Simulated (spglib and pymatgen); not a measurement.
**CdTeO₃ in P2₁/c**

Space group P2₁/c (No. 14); a = 7.832 Å, b = 11.307 Å, c = 7.452 Å, α = γ = 90.00°, β = 113.55°

```csv
atom,site,symmetry,x,y,z
Cd,4e,1,0.7310,0.4915,0.1915
Cd,4e,1,0.0026,0.7331,0.4750
Te,4e,1,0.4963,0.2447,0.3759
Te,4e,1,0.1675,0.4996,0.2604
O,4e,1,0.8054,0.0759,0.0057
O,4e,1,0.4884,0.3727,0.0571
O,4e,1,0.3026,0.1685,0.1684
O,4e,1,0.0073,0.3707,0.2623
O,4e,1,0.0470,0.0896,0.3852
O,4e,1,0.2987,0.6798,0.1578
```

Problem. Generate every atomic position in the conventional cell.

Solution. 40 atoms, in fractional coordinates:

```csv
atom,x,y,z
Cd,0.2690,0.5085,0.8085
Cd,0.2690,0.9915,0.3085
Cd,0.7310,0.0085,0.6915
Cd,0.7310,0.4915,0.1915
Cd,0.0026,0.7331,0.4750
Cd,0.0026,0.7669,0.9750
Cd,0.9974,0.2331,0.0250
Cd,0.9974,0.2669,0.5250
Te,0.4963,0.2447,0.3759
Te,0.4963,0.2553,0.8759
Te,0.5037,0.7447,0.1241
Te,0.5037,0.7553,0.6241
Te,0.1675,0.0004,0.7604
Te,0.1675,0.4996,0.2604
Te,0.8325,0.5004,0.7396
Te,0.8325,0.9996,0.2396
O,0.1946,0.5759,0.4943
O,0.1946,0.9241,0.9943
O,0.8054,0.0759,0.0057
O,0.8054,0.4241,0.5057
O,0.4884,0.1273,0.5571
O,0.4884,0.3727,0.0571
O,0.5116,0.6273,0.9429
O,0.5116,0.8727,0.4429
O,0.3026,0.1685,0.1684
O,0.3026,0.3315,0.6684
O,0.6974,0.6685,0.3316
O,0.6974,0.8315,0.8316
O,0.0073,0.1293,0.7623
O,0.0073,0.3707,0.2623
O,0.9927,0.6293,0.7377
O,0.9927,0.8707,0.2377
O,0.0470,0.0896,0.3852
O,0.0470,0.4104,0.8852
O,0.9530,0.5896,0.1148
O,0.9530,0.9104,0.6148
O,0.2987,0.6798,0.1578
O,0.2987,0.8202,0.6578
O,0.7013,0.1798,0.3422
O,0.7013,0.3202,0.8422
```

The structure is the DFT-relaxed one (GGA, GGA+U or r2SCAN) of Materials Project entry mp-28290. Worked out with spglib and pymatgen to 0.01 Å.
